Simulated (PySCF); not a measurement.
Gas-phase reaction: 2 C₃H₄ (cyclic) + HCOOH = 2 CH₂CO (ketene) + C₃H₆ (propylene)

Computed with PySCF and rigid-rotor harmonic-oscillator thermochemistry at 1 bar. Table values come from the NASA 1993 polynomials. † marks an energy on the PBE0/def2-TZVP geometry and frequencies; other levels use their own. CCSD(T) freezes the core. 6-31G* has spherical d functions here. All species are closed-shell singlets. B3LYP is the form with VWN-RPA correlation. CCSD(T) isn't extrapolated to the basis-set limit; its ΔH°(298 K) is -260.4 kJ in def2-SVP and -270.4 kJ in def2-TZVPP. The harmonic model lacks anharmonicity and excited electronic states, which grow with temperature; levels with a mode under 35 cm⁻¹ are left out. Internal rotation in HCOOH, C₃H₆ (propylene) is treated as a harmonic vibration of one conformer, which makes the entropy rough. The table's entry may be an old estimate for C₃H₄ (cyclic), CH₂CO (ketene) (not checked at source).

```csv
level,"ΔH°(298 K), kJ",minus table,"ΔG°(1800 K), kJ"
table,-251.3,-,-279.0
B3LYP/6-31G*,-295.1,-43.8,-332.5
CCSD(T)/def2-SVP†,-260.4,-9.1,-298.9
CCSD(T)/def2-TZVPP†,-270.4,-19.1,-308.8
HF/6-31G*,-305.0,-53.7,-341.5
HF/def2-TZVP†,-305.9,-54.6,-344.4
PBE/def2-SVP,-263.1,-11.8,-306.2
PBE0/def2-TZVP,-265.8,-14.5,-304.2
r2SCAN/def2-TZVP†,-292.2,-40.9,-330.7
```
